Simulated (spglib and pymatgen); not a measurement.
**KAu(IO3)4: one structure**

Space group C2 (No. 5); a = 13.7326 Å, b = 5.6873 Å, c = 8.5149 Å, α = 90.00°, β = 108.99°, γ = 90.00°

| atom | site | symmetry | x | y | z |
|---|---|---|---|---|---|
| K | 2a | 2 | 0.0000 | 0.9881 | 0.0000 |
| Au | 2b | 2 | 0.5000 | 0.2974 | 0.5000 |
| I | 4c | 1 | 0.1501 | 0.4914 | 0.3407 |
| I | 4c | 1 | 0.3190 | 0.0483 | 0.1656 |
| O | 4c | 1 | 0.1501 | 0.3358 | 0.5279 |
| O | 4c | 1 | 0.0239 | 0.4168 | 0.1963 |
| O | 4c | 1 | 0.3832 | 0.2993 | 0.5970 |
| O | 4c | 1 | 0.1979 | 0.1403 | 0.1907 |
| O | 4c | 1 | 0.1976 | 0.6753 | 0.0388 |
| O | 4c | 1 | 0.3976 | 0.3174 | 0.2699 |

Q: Which reflections appear in the electron diffraction pattern down [010]?

A: one of each Friedel pair, out to 0.45 1/Å (kinematic intensities, thin crystal, no double diffraction; above 0.5 % of the strongest):

| hkl | g (1/Å) | d (Å) | I (%) |
|---|---|---|---|
| 001 | 0.124 | 8.052 | 1.8 |
| 200 | 0.154 | 6.493 | 2.0 |
| 2 0 -1 | 0.163 | 6.120 | 1.5 |
| 201 | 0.227 | 4.402 | 14 |
| 2 0 -2 | 0.246 | 4.065 | 5.7 |
| 002 | 0.248 | 4.026 | 0.9 |
| 4 0 -1 | 0.292 | 3.422 | 12 |
| 400 | 0.308 | 3.246 | 4.3 |
| 4 0 -2 | 0.327 | 3.060 | 89 |
| 202 | 0.332 | 3.011 | 100 |
| 2 0 -3 | 0.354 | 2.826 | 2.7 |
| 401 | 0.368 | 2.720 | 2.7 |
| 003 | 0.373 | 2.684 | 5.1 |
| 4 0 -3 | 0.399 | 2.508 | 15 |
| 6 0 -1 | 0.438 | 2.285 | 6.3 |
| 203 | 0.447 | 2.237 | 2.5 |

Structure: Materials Project mp-1105366, relaxed with DFT. Analysis: spglib and pymatgen, 0.01 Å.
